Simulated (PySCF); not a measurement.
Gas-phase reaction: 2 SiH₂F + H₂ = 2 SiH₃F

Energies from PySCF, thermal terms from the rigid-rotor harmonic-oscillator model, ideal gas at 1 bar. † marks an energy on the PBE0/def2-TZVP geometry and frequencies. MP2 and CCSD(T) freeze the core. Open shells (unrestricted): SiH₂F (multiplicity 2); the rest are closed-shell singlets. SiH₂F: computed as isolated molecules; such fragments, hydroxides, amides, oligomers or adducts are transient or little studied in the gas. MP2 isn't extrapolated to the basis-set limit; its ΔH°(298 K) is -348.6 kJ in def2-SVP and -350.8 kJ in def2-TZVPP. CCSD(T) isn't extrapolated to the basis-set limit; its ΔH°(298 K) is -350.6 kJ in def2-SVP and -351.8 kJ in def2-TZVPP. The harmonic model lacks anharmonicity and excited electronic states, which grow with temperature; levels with a mode under 35 cm⁻¹ are left out.

```
level               ΔE electronic, kJ  ΔH°(298 K), kJ  ΔS°(298 K), J/K  ΔG°(1000 K), kJ
------------------  -----------------  --------------  ---------------  ---------------
CCSD(T)/def2-SVP†                -367            -351             -153             -191
MP2/def2-SVP†                    -366            -349             -153             -189
PBE/def2-TZVP†                   -334            -317             -153             -158
PBE0/def2-QZVP†                  -347            -330             -153             -170
r2SCAN/def2-TZVP†                -338            -321             -153             -162
LDA/def2-TZVP†                   -376            -359             -153             -200
ωB97X-V/def2-TZVP†               -377            -360             -153             -200
```
ΔH° is lowest at ωB97X-V/def2-TZVP† and highest at PBE/def2-TZVP†. No reference value is set beside these.
